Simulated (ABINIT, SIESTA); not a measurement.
A SIESTA input for a self-consistent single point of Y2Al3Si2 (P1, 7 atoms in the cell) (DFT, GGA PBEsol, numerical atomic orbitals DZP, PseudoDojo PBEsol standard norm-conserving potentials (rewritten from UPF to PSML)):

```
# files in the folder: Y.psml Al.psml Si.psml (PseudoDojo PBEsol standard)
SystemName  Y2Al3Si2
SystemLabel Y2Al3Si2

NumberOfAtoms                7
NumberOfSpecies              3
%block ChemicalSpeciesLabel
  1 39 Y
  2 13 Al
  3 14 Si
%endblock ChemicalSpeciesLabel
LatticeConstant              5.465481 Ang
%block LatticeVectors
     0.929176224   -0.369637183    0.000000000
     0.929176224    0.369637183    0.000000000
    -0.233787657    0.000000000    1.186080420
%endblock LatticeVectors
AtomicCoordinatesFormat      Fractional
%block AtomicCoordinatesAndAtomicSpecies
     0.382609000    0.379270000    0.674637000  1
     0.623673000    0.614184000    0.326086000  1
     0.684431000    0.704798000    0.871521000  2
     0.304879000    0.309321000    0.133535000  2
    -0.002318000    0.002576000   -0.005532000  2
     0.914423000    0.900803000    0.360215000  3
     0.092304000    0.089049000    0.639539000  3
%endblock AtomicCoordinatesAndAtomicSpecies

XC.functional                GGA
XC.authors                   PBEsol
PAO.BasisSize                DZP
PAO.EnergyShift              0.005 Ry
MeshCutoff                   350 Ry
%block kgrid.MonkhorstPack
    5   0   0  0.0
    0   5   0  0.0
    0   0   3  0.0
%endblock kgrid.MonkhorstPack
OccupationFunction           MP
OccupationMPOrder            0
ElectronicTemperature        1160.45 K

MaxSCFIterations             150
SCF.Mixer.Method             Pulay
SCF.Mixer.Weight             0.25
SCF.Mixer.History            8
SCF.DM.Tolerance             1.0E-04
Diag.ParallelOverK           true
WriteForces                  true
Charge.Mulliken              end
```

**Question.** Translate this input to ABINIT.

**Answer.** One input that does it (others would too):

```
# Y2Al3Si2, PseudoDojo nc-sr-04 PBEsol standard
pp_dirpath "./"
pseudos "Y.upf, Al.upf, Si.upf"
acell 3*1.0 Angstrom
rprim
         5.0783950000   -2.0202450000    0.0000000000
         5.0783950000    2.0202450000    0.0000000000
        -1.2777620000    0.0000000000    6.4825000000
natom 7
ntypat 3
znucl 39 13 14
typat 1 1 2 2 2 3 3
xred
         0.3826090000    0.3792700000    0.6746370000
         0.6236730000    0.6141840000    0.3260860000
         0.6844310000    0.7047980000    0.8715210000
         0.3048790000    0.3093210000    0.1335350000
         0.9976820000    0.0025760000    0.9944680000
         0.9144230000    0.9008030000    0.3602150000
         0.0923040000    0.0890490000    0.6395390000
ecut 72 Ry
occopt 7
tsmear 0.1 eV
nband 27
kptopt 1
ngkpt 5 5 3
nshiftk 1
shiftk 0 0 0
nstep 50
tolvrs 1.0e-10
prtwf 0
prtden 0
```

Basis settings and potentials, where a program has them, do not carry over. This input uses DFT, PBEsol, plane waves, norm-conserving pseudopotentials (PseudoDojo nc-sr-04 PBEsol standard).

The starting cell comes from a database of computed structures (which also holds hypothetical and non-ambient phases and stackings), without a prior relaxation at this level. Its atoms were displaced at random from the sites of space group no. 12.
